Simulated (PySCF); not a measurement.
Gas-phase reaction: Ge2H6 + 4 HF ⇌ 2 GeF2 + 5 H2

Energies from PySCF, thermal terms from the rigid-rotor harmonic-oscillator model, ideal gas at 1 bar. † marks an energy on the PBE0/def2-TZVP geometry and frequencies. MP2 and CCSD(T) freeze the core. All species are closed-shell singlets. B3LYP is the form with VWN-RPA correlation. Ge: all electrons, no relativistic terms. MP2 isn't extrapolated to the basis-set limit. CCSD(T) isn't extrapolated to the basis-set limit.

```csv
level,"ΔH°(298 K), kJ"
B3LYP/def2-TZVP†,(withheld)
BLYP/def2-TZVP†,-259
CCSD(T)/def2-SVP†,(withheld)
M06-2X/def2-TZVP†,-197
MP2/def2-TZVPP†,-81
ωB97X-V/def2-TZVP†,(withheld)
```

Task: Complete the blanks.

Result: 
- B3LYP/def2-TZVP†, ΔH°(298 K), kJ: -193
- CCSD(T)/def2-SVP†, ΔH°(298 K), kJ: -94
- ωB97X-V/def2-TZVP†, ΔH°(298 K), kJ: -138
